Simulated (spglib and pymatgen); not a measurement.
Space group P-1 (No. 2); a = 8.163 Å, b = 8.197 Å, c = 8.228 Å, α = 87.67°, β = 89.44°, γ = 78.46°

```csv
atom,site,symmetry,x,y,z
Cs,2i,1,0.8820,0.2320,0.1678
Cs,2i,1,0.3921,0.7237,0.3334
H,1d,-1,0.5000,0.0000,0.0000
H,1g,-1,0.0000,0.5000,0.5000
H,2i,1,0.7636,0.6207,0.0421
H,2i,1,0.2717,0.1254,0.3960
As,2i,1,0.3976,0.2503,0.1767
Se,2i,1,0.1129,0.2471,0.6745
O,2i,1,0.5036,0.3412,0.3057
O,2i,1,0.0060,0.8356,0.1948
O,2i,1,0.2446,0.4054,0.0765
O,2i,1,0.2499,0.0974,0.5845
O,2i,1,0.5161,0.1404,0.0282
O,2i,1,0.0153,0.6439,0.4754
O,2i,1,0.2777,0.1164,0.2717
O,2i,1,0.2142,0.3799,0.7596
```

Expand the sites to the full conventional cell.

30 atoms, in fractional coordinates:

```csv
atom,x,y,z
Cs,0.1180,0.7680,0.8322
Cs,0.8820,0.2320,0.1678
Cs,0.3921,0.7237,0.3333
Cs,0.6079,0.2763,0.6667
H,0.5000,0.0000,0.0000
H,0.0000,0.5000,0.5000
H,0.2364,0.3793,0.9579
H,0.7636,0.6207,0.0421
H,0.2717,0.1254,0.3960
H,0.7283,0.8746,0.6040
As,0.3976,0.2503,0.1767
As,0.6024,0.7497,0.8233
Se,0.1129,0.2471,0.6745
Se,0.8871,0.7529,0.3255
O,0.4964,0.6588,0.6943
O,0.5036,0.3412,0.3057
O,0.0060,0.8356,0.1948
O,0.9940,0.1644,0.8052
O,0.2446,0.4054,0.0765
O,0.7554,0.5946,0.9235
O,0.2500,0.0974,0.5845
O,0.7500,0.9026,0.4155
O,0.4839,0.8596,0.9718
O,0.5161,0.1404,0.0282
O,0.0153,0.6439,0.4754
O,0.9847,0.3561,0.5246
O,0.2777,0.1164,0.2717
O,0.7223,0.8836,0.7283
O,0.2142,0.3799,0.7596
O,0.7858,0.6201,0.2404
```

Structure: Materials Project mp-1226376, relaxed with DFT. By spglib and pymatgen, symprec 0.01 Å.
